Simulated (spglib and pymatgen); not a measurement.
Space group I4₁/amd, origin choice 1 (No. 141); a = b = 4.217 Å, c = 13.555 Å, α = β = γ = 90.00°

```
atom  site  symmetry       x       y       z
----  ----  --------  ------  ------  ------
Yb      4b      -4m2  0.0000  0.0000  0.5000
Si      8e      2mm.  0.0000  0.0000  0.0842
```

In the conventional cell, repeated periodically, the Si atom at (0.0000, 0.0000, 0.0842) of the first cell is replaced by Sc; no atom relaxes.

Problem. Which space group has the crystal after this change?

Solution. Orthorhombic, point group mm2 (order 4, from 16), Pearson symbol oP12. Geometry alone; nothing is said of energy. Sites in one of the equivalent settings:

Space group Pmm2 (No. 25); a = 4.217 Å, b = 4.217 Å, c = 13.555 Å, α = 90.00°, β = 90.00°, γ = 90.00°

```json
[
 {"atom": "Yb", "site": "1c", "symmetry": "mm2", "x": "0.5000", "y": "0.0000", "z": "0.2500"},
 {"atom": "Yb", "site": "1d", "symmetry": "mm2", "x": "0.5000", "y": "0.5000", "z": "0.0000"},
 {"atom": "Sc", "site": "1a", "symmetry": "mm2", "x": "0.0000", "y": "0.0000", "z": "0.0842"},
 {"atom": "Si", "site": "1b", "symmetry": "mm2", "x": "0.0000", "y": "0.5000", "z": "0.3342"},
 {"atom": "Si", "site": "1b", "symmetry": "mm2", "x": "0.0000", "y": "0.5000", "z": "0.1658"},
 {"atom": "Si", "site": "1d", "symmetry": "mm2", "x": "0.5000", "y": "0.5000", "z": "0.4158"},
 {"atom": "Yb", "site": "1b", "symmetry": "mm2", "x": "0.0000", "y": "0.5000", "z": "0.7500"},
 {"atom": "Yb", "site": "1a", "symmetry": "mm2", "x": "0.0000", "y": "0.0000", "z": "0.5000"},
 {"atom": "Si", "site": "1d", "symmetry": "mm2", "x": "0.5000", "y": "0.5000", "z": "0.5842"},
 {"atom": "Si", "site": "1c", "symmetry": "mm2", "x": "0.5000", "y": "0.0000", "z": "0.8342"},
 {"atom": "Si", "site": "1c", "symmetry": "mm2", "x": "0.5000", "y": "0.0000", "z": "0.6658"},
 {"atom": "Si", "site": "1a", "symmetry": "mm2", "x": "0.0000", "y": "0.0000", "z": "0.9158"}
]
```

The structure is the DFT-relaxed one (GGA, GGA+U or r2SCAN) of Materials Project entry mp-1077404. By spglib and pymatgen, symprec 0.01 Å.
